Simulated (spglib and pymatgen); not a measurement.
**La2MnVO6 in P2₁/c**

```cif
data_La4Mn2O12V2
_chemical_formula_sum 'La4 Mn2 V2 O12'
_space_group_name_H-M_alt 'P21/c'
_space_group_IT_number 14
_space_group_name_Hall '-P 2ybc'
_cell_length_a 5.62648
_cell_length_b 5.70177
_cell_length_c 9.79720
_cell_angle_alpha 90.000
_cell_angle_beta 125.001
_cell_angle_gamma 90.000
loop_
_space_group_symop_operation_xyz
  'x, y, z'
  '-x, -y, -z'
  '-x, y+1/2, -z+1/2'
  'x, -y+1/2, z+1/2'
loop_
_atom_site_label
_atom_site_type_symbol
_atom_site_symmetry_multiplicity
_atom_site_Wyckoff_symbol
_atom_site_fract_x
_atom_site_fract_y
_atom_site_fract_z
_atom_site_occupancy
La1 La 4 e 0.74215 0.45284 0.25145 1
Mn1 Mn 2 c 0.00000 0.00000 0.50000 1
V1 V 2 b 0.50000 0.50000 0.50000 1
O1 O 4 e 0.16711 0.52714 0.26030 1
O2 O 4 e 0.26187 0.19260 0.04674 1
O3 O 4 e 0.36225 0.72220 0.05200 1
```

Problem. Decompose the zone-centre vibrations into irreducible representations and say which are IR or Raman active.

Solution. Point group 2/m, 20 atoms in the primitive cell, 60 modes. Γ = 12Ag + 12Bg + 18Au + 18Bu. Acoustic: Au + 2Bu. IR active: 17Au + 16Bu. Raman active: 12Ag + 12Bg. Silent: none. (Labels as in phonopy's character tables, standard setting.)

The structure is the DFT-relaxed one (GGA, GGA+U or r2SCAN) of Materials Project entry mp-560369. (spglib and pymatgen; tolerance 0.01 Å.)
